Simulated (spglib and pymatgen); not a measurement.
La2MgMnO6 in R-3

Space group R-3, hexagonal axes (No. 148); a = b = 5.5837 Å, c = 13.3859 Å, α = β = 90.00°, γ = 120.00°

| atom | site | symmetry | x | y | z |
|---|---|---|---|---|---|
| La | 6c | 3. | 0.0000 | 0.0000 | 0.2491 |
| Mg | 3b | -3. | 0.0000 | 0.0000 | 0.5000 |
| Mn | 3a | -3. | 0.0000 | 0.0000 | 0.0000 |
| O | 18f | 1 | 0.0926 | 0.3195 | 0.0817 |

In the conventional cell, repeated periodically, the Mn atom at (0.0000, 0.0000, 0.0000) of the first cell is replaced by Sc; no atom relaxes.

Task: Give the symmetry of the changed crystal and its independent sites.

Result: Trigonal, point group -3 (order 6, from 6), Pearson symbol hP30. (No energy is implied.) Sites in one of the equivalent settings:

Space group P-3 (No. 147); a = b = 5.584 Å, c = 13.386 Å, α = β = 90.00°, γ = 120.00°

```csv
atom,site,symmetry,x,y,z
La,2d,3..,0.3333,0.6667,0.4175
La,2d,3..,0.6667,0.3333,0.0842
Mg,2d,3..,0.3333,0.6667,0.1667
Sc,1a,-3..,0.0000,0.0000,0.0000
O,6g,1,0.0926,0.3195,0.0817
O,6g,1,0.5741,0.0138,0.2516
La,2c,3..,0.0000,0.0000,0.2491
Mg,1b,-3..,0.0000,0.0000,0.5000
Mn,2d,3..,0.6667,0.3333,0.3333
O,6g,1,0.3471,0.1064,0.4151
```

Coordinates from mp-19406 of the Materials Project (computed, not measured). Worked out with spglib and pymatgen to 0.01 Å.
